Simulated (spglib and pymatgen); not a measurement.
Space group P3m1 (No. 156); a = 4.6002 Å, b = 4.6002 Å, c = 7.8313 Å, α = 90.00°, β = 90.00°, γ = 120.00°

```tsv
atom	site	symmetry	x	y	z
Li	1a	3m.	0.0000	0.0000	0.3667
Sr	1c	3m.	0.6667	0.3333	0.0262
Al	1b	3m.	0.3333	0.6667	0.6033
Sb	1b	3m.	0.3333	0.6667	0.2669
Sb	1a	3m.	0.0000	0.0000	0.7369
```

**Question.** Which reflections appear in the electron diffraction pattern down [100]?

**Answer.** one of each Friedel pair, out to 0.56 1/Å (kinematic intensities, thin crystal, no double diffraction; above 0.5 % of the strongest):

| hkl | g (1/Å) | d (Å) | I (%) |
|---|---|---|---|
| 001 | 0.128 | 7.831 | 2.1 |
| 010 | 0.251 | 3.984 | 4.0 |
| 002 | 0.255 | 3.916 | 22 |
| 011 | 0.282 | 3.551 | 0.8 |
| 0 1 -1 | 0.282 | 3.551 | 100 |
| 012 | 0.358 | 2.793 | 28 |
| 0 1 -2 | 0.358 | 2.793 | 36 |
| 003 | 0.383 | 2.610 | 23 |
| 013 | 0.458 | 2.183 | 41 |
| 0 1 -3 | 0.458 | 2.183 | 22 |
| 020 | 0.502 | 1.992 | 1.5 |
| 004 | 0.511 | 1.958 | 29 |
| 021 | 0.518 | 1.930 | 37 |
| 0 2 -1 | 0.518 | 1.930 | 1.1 |
| 022 | 0.563 | 1.775 | 15 |
| 0 2 -2 | 0.563 | 1.775 | 14 |

Structure: Materials Project mp-1218153, relaxed with DFT. (spglib and pymatgen; tolerance 0.01 Å.)
